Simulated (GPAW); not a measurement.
## GPAW run on LuAl2 (P1, 6 atoms in the cell): self-consistent single point

Method: LDA (Perdew-Wang 92), GPAW PAW datasets LDA (gpaw-data 1.0.1) (plane waves; GPAW 25.7.0).

The input file:

```python
from ase import Atoms
from ase.units import GPa
from gpaw import GPAW

atoms = Atoms(['Lu', 'Lu', 'Al', 'Al', 'Al', 'Al'],
              cell=[[0.000000, 3.856165, 3.856165],
                    [3.856165, 0.000000, 3.856165],
                    [3.856165, 3.856165, 0.000000]],
              scaled_positions=[[0.507688, 0.495093, 0.501364],
                                [0.741963, 0.756570, 0.750522],
                                [0.116921, 0.140566, 0.116533],
                                [0.626242, 0.122736, 0.131398],
                                [0.120808, 0.124334, 0.636399],
                                [0.136377, 0.610700, 0.113784]],
              pbc=True)

calc = GPAW(mode={'name': 'pw', 'ecut': 850},
            xc='LDA',
            kpts={'size': (4, 4, 4), 'gamma': True},
            occupations={'name': 'fermi-dirac', 'width': 0.05},
            nbands=-10,
            convergence={'forces': 0.001},
            symmetry={'symmorphic': False, 'tolerance': 0.0005},
            maxiter=120,
            txt='-')

atoms.calc = calc

energy = atoms.get_potential_energy()
print('Energy (eV):', round(energy, 6))
forces = atoms.get_forces()
print('Forces (eV/Ang):')
print(forces.round(5))
stress = atoms.get_stress()
print('Stress (GPa, Voigt):', (stress / GPa).round(4))
```

Output, abridged:

```
Input parameters:
  convergence: {forces: 0.001}
  kpts: {gamma: True,
         size: (4, 4, 4)}
  maxiter: 120
  mode: {ecut: 850,
         name: pw}
  nbands: -10
  occupations: {name: fermi-dirac,
                width: 0.05}
  symmetry: {symmorphic: False,
             tolerance: 0.0005}

species:
  Lu:
    name: Lutetium
    Z: 71.0
    valence: 25
    core: 46
    charge: 0.0
    file: Lu.LDA.gz

    # Using partial waves for Lu as LCAO basis

  Al:
    name: Aluminium
    Z: 13.0
    valence: 3
    core: 10
    charge: 0.0
    file: Al.LDA.gz

    # Using partial waves for Al as LCAO basis

Reference energy: -818408.003379  # eV

Spin-paired calculation

Convergence criteria:
 Maximum [total energy] change in last 3 cyles: 0.0005 eV / valence electron
 Maximum integral of absolute [dens]ity change: 0.0001 electrons / valence electron
 Maximum integral of absolute [eigenst]ate change: 4e-08 eV^2 / valence electron
 Maximum change in the atomic [forces] across last 2 cycles: 0.001 eV/Ang OR
Maximum error relative to the maximum force is below inf
 Maximum number of scf [iter]ations: 120

Symmetries present (total): 1
Symmetries with fractional translations: 0
64 k-points: 4 x 4 x 4 Monkhorst-Pack grid + [1/8,1/8,1/8]
36 k-points in the irreducible part of the Brillouin zone
       k-points in crystal coordinates                weights
   0:     0.00000000    0.00000000    0.00000000          1/64
   1:     0.00000000    0.00000000    0.25000000          2/64
   2:     0.00000000    0.00000000    0.50000000          1/64
   [... 7 lines left out ...]
          ...
  35:     0.50000000    0.50000000    0.50000000          1/64

Wave functions: Plane wave expansion
  Cutoff energy: 850.000 eV
  Number of coefficients (min, max): 6422, 6476
  Pulay-stress correction: 0.000000 eV/Ang^3 (de/decut=0.000000)

Occupation numbers: Fermi-Dirac:
  width: 0.0500  # eV

Eigensolver

Densities:
  Coarse grid: 40*40*40 grid
  Fine grid: 80*80*80 grid
  Total Charge: 0.000000

Density mixing:
  Method: separate
  Backend: pulay
  Linear mixing parameter: 0.05
  old densities: 5
  Damping of long wavelength oscillations: 50

Hamiltonian:
  XC and Coulomb potentials evaluated on a 80*80*80 grid
  External potential:
    NoExternalPotential

Number of atoms: 6
Number of atomic orbitals: 56
Number of bands in calculation: 41
Number of valence electrons: 62
Bands to converge: occupied

Density initialized from atomic densities
  41 bands from LCAO basis set

Atomic positions and initial magnetic moments

Positions:
   0 Lu     3.842503    3.891071    3.866889    ( 0.0000,  0.0000,  0.0000)
   1 Lu     5.811595    5.755268    5.778591    ( 0.0000,  0.0000,  0.0000)
   2 Al     0.991416    0.900237    0.992912    ( 0.0000,  0.0000,  0.0000)
   3 Al     0.979983    2.921585    2.888183    ( 0.0000,  0.0000,  0.0000)
   4 Al     2.933512    2.919915    0.945308    ( 0.0000,  0.0000,  0.0000)
   5 Al     2.793730    0.964662    2.880852    ( 0.0000,  0.0000,  0.0000)

Unit cell:
           periodic     x           y           z      points  spacing
  1. axis:    yes    0.000000    3.856165    3.856165    40     0.1113
  2. axis:    yes    3.856165    0.000000    3.856165    40     0.1113
  3. axis:    yes    3.856165    3.856165    0.000000    40     0.1113

  Lengths:   5.453441   5.453441   5.453441
  Angles:   60.000000  60.000000  60.000000

Effective grid spacing dv^(1/3) = 0.1215

     iter     time        total  log10-change:
                         energy   eigst   dens  force
iter:   1 --:--:--   -29.916622
iter:   2 --:--:--   -29.675644   -1.62  -1.37
iter:   3 --:--:--   -29.265532   -0.84  -1.40
iter:   4 --:--:--   -29.102610   -1.65  -1.67
iter:   5 --:--:--   -29.030948   -1.85  -1.62
iter:   6 --:--:--   -29.030554   -3.14  -2.59
iter:   7 --:--:--   -29.029015c  -4.24  -2.65
iter:   8 --:--:--   -29.030396c  -3.99  -2.82
iter:   9 --:--:--   -29.029373c  -5.01  -2.95
iter:  10 --:--:--   -29.028358c  -3.78  -3.09
iter:  11 --:--:--   -29.028334c  -5.78  -3.69
iter:  12 --:--:--   -29.028331c  -6.36  -3.81
iter:  13 --:--:--   -29.028327c  -6.52  -3.84
iter:  14 --:--:--   -29.028329c  -6.72  -3.96
iter:  15 --:--:--   -29.028330c  -7.48c -4.01c
iter:  16 --:--:--   -29.028331c  -8.42c -4.07c -2.78
iter:  17 --:--:--   -29.028331c  -7.94c -4.14c -2.34
iter:  18 --:--:--   -29.028329c  -7.51c -4.23c -1.98
iter:  19 --:--:--   -29.028329c  -7.02  -4.38c
iter:  20 --:--:--   -29.028328c  -8.26c -4.54c -1.68
iter:  21 --:--:--   -29.028326c  -7.12  -4.63c
iter:  22 --:--:--   -29.028326c  -8.71c -5.00c -2.41
iter:  23 --:--:--   -29.028326c  -9.10c -5.06c -2.86
iter:  24 --:--:--   -29.028326c  -8.88c -5.20c -3.06c

Converged after 24 iterations.

Dipole moment: (-14.360697, -14.788164, -14.328325) |e|*Ang

Energy contributions relative to reference atoms: (reference = -818408.003379)

Kinetic:        +11.742431
Potential:       -2.242592
External:        +0.000000
XC:             -38.343941
Entropy (-ST):   -0.026841
Local:           -0.170804
SIC:             +0.000000
--------------------------
Free energy:    -29.041746
Extrapolated:   -29.028326

Showing only first 2 kpts
 Kpt  Band  Eigenvalues  Occupancy
  0    29      5.58412    2.00000
  0    30      6.01298    2.00000
  0    31      6.03100    2.00000
  0    32      7.72013    1.99801

  1    29      7.01854    2.00000
  1    30      7.10062    2.00000
  1    31      7.36422    2.00000
  1    32      8.92170    0.00000

Fermi level: 8.06574

No gap
No difference between direct/indirect transitions
Energy (eV): -29.028326

Forces in eV/Ang:
  0 Lu    0.11402   -0.28517   -0.03964
  1 Lu   -0.17225    0.20551    0.07647
  2 Al   -0.17666    0.45171   -0.27822
  3 Al   -0.10753   -0.01392   -0.16752
  4 Al   -0.35894   -0.28659    0.16852
  5 Al    0.70124   -0.07344    0.24192

Stress tensor:
     0.019751    -0.000344    -0.001686
    -0.000344     0.021008     0.000111
    -0.001686     0.000111     0.020584
Stress (GPa, Voigt): [ 3.1644  3.3659  3.2979  0.0179 -0.2701 -0.0552]
```

The run converged in 24 iterations. GPAW prints stress with tension positive.

The starting cell comes from a database of computed structures (which also holds hypothetical and non-ambient phases and stackings), without a prior relaxation at this level. Its atoms were displaced at random from the sites of space group no. 227. Spin-orbit coupling is off. With a pressure of about -3 GPa the cell is away from its equilibrium volume at this level.

Cost on one core of a shared machine: roughly 5 min.
